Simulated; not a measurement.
Input and output of a self-consistent single point for SrO (I4mm, 2 atoms in the cell) (unnamed code).

Computed with PBEsol, PAW files made with PBE (plane waves; the unnamed code).

The change in words: 1 x 1 x 1 supercell, one Sr atom moved by 0.02 angstrom along z. Reference geometry:
```xyz
2
Lattice="0.0000 2.5671 2.5671 2.5671 0.0000 2.5671 2.5671 2.5671 0.0000" Properties=species:S:1:pos:R:3 pbc="T T T"
Sr     0.0000     0.0000     0.0000
O      2.5671     2.5671     2.5671
```

Reference input (self-consistent single point, DFT, PBEsol, plane waves, PAW files made with PBE): basis.ecutwfc = 420 eV; kpoints.mp_grid.grid = 8 8 8; hamiltonian.xc = pbesol; hamiltonian.pseudopotentials = {kind: paw} (the program's default PAW files); scf.occupations.method = fermi_dirac; scf.occupations.width = 0.05 eV. This run's input differs from it in these lines:

```diff
@@ -7,3 +7,3 @@
   atoms:
-    - { symbol: Sr, position_ang: [0.00000000, 0.00000000, 0.00000000] }
+    - { symbol: Sr, position_ang: [-0.00000000, -0.00000000, 0.01999771] }
     - { symbol: O, position_ang: [2.56710000, 2.56710000, 2.56710000] }
```

The program printed (abridged):

```
SCF iter   1: F=—  HF=-4056.683244 eV  |F-HF|=—  |Δ(HF+E_count)|=         —  Δρ=9.85e-2  dr2=2.77e0  ethr=3.10e-3  ⟨swp⟩=9.3  Hψ=5815  notcnv=0
all-band conjugate gradients solve this SCF's bands
preconditioner: auto → none
SCF iter   2: F=—  HF=-4056.106895 eV  |F-HF|=—  |Δ(HF+E_count)|=   5.76e-1  Δρ=1.64e-2  dr2=7.08e-2  ethr=3.10e-3  ⟨swp⟩=2.7  Hψ=1840  notcnv=0
   [... lines left out ...]
SCF iter   5: F=—  HF=-4056.137244 eV  |F-HF|=—  |Δ(HF+E_count)|=   9.55e-5  Δρ=2.18e-4  dr2=2.43e-5  ethr=3.57e-6  ⟨swp⟩=2.5  Hψ=1054  notcnv=0
SCF iter   6: F=—  HF=-4056.137247 eV  |F-HF|=—  |Δ(HF+E_count)|=   2.44e-6  Δρ=7.03e-5  dr2=2.40e-6  ethr=1.52e-7  ⟨swp⟩=2.3  Hψ=1047  notcnv=0
SCF iter   7: F=—  HF=-4056.137246 eV  |F-HF|=—  |Δ(HF+E_count)|=   4.60e-7  Δρ=1.62e-5  dr2=1.30e-7  ethr=1.50e-8  ⟨swp⟩=2.5  Hψ=913  notcnv=0
SCF iter   8: F=-4056.137246 eV  HF=-4056.137246 eV  |F-HF|=1.62e-9  |Δ(HF+E_count)|=   3.13e-8  Δρ=2.32e-6  dr2=1.90e-9  ethr=6.25e-10  ⟨swp⟩=6.0  Hψ=3514  notcnv=0
SCF 1 converged in 8 iterations: F = -4056.137246 eV  dr2 = 1.90e-9
Free energy (F): -4056.137246 eV
Internal energy: -4056.137246 eV  (E = F + TS)
E sigma→0 (E₀):  -4056.137246 eV
Fermi energy:    9.469412 eV
--- Forces (eV/Å), atoms counted from 1 ---
  atom   1  Sr    -0.00000000     0.00000000    -0.03954370
  atom   2  O      0.00000000     0.00000000     0.03952559
--- Stress (GPa, compression-positive) ---
       -0.628807       0.000000       0.000000
        0.000000      -0.628807       0.000000
        0.000000       0.000000      -0.584913
  P = ⅓ Tr σ = -0.6142 GPa (-6.142 kbar)
  The stress holds the Pulay correction. Without it, at fixed plane waves, as pw.x and ABINIT print it: P = -0.8556 GPa
```

The run converged in 8 iterations. Against the reference run the free energy is nearly the same (within 1 meV/atom), the pressure hardly changes (-0.62 to -0.61 GPa), the largest force goes from 0.000 to 0.040 eV/Å and the gap on the mesh hardly changes (3.201 to 3.202 eV).

The starting cell has typed, rounded lattice constants, without a prior relaxation at this level. Its lattice was rescaled by up to half a per cent. For this run, on top of that: 1 x 1 x 1 supercell, one Sr atom moved by 0.02 angstrom along z. The unnamed code's pressure includes its estimate of the finite-basis (Pulay) stress.

Keys are those of the unnamed code.
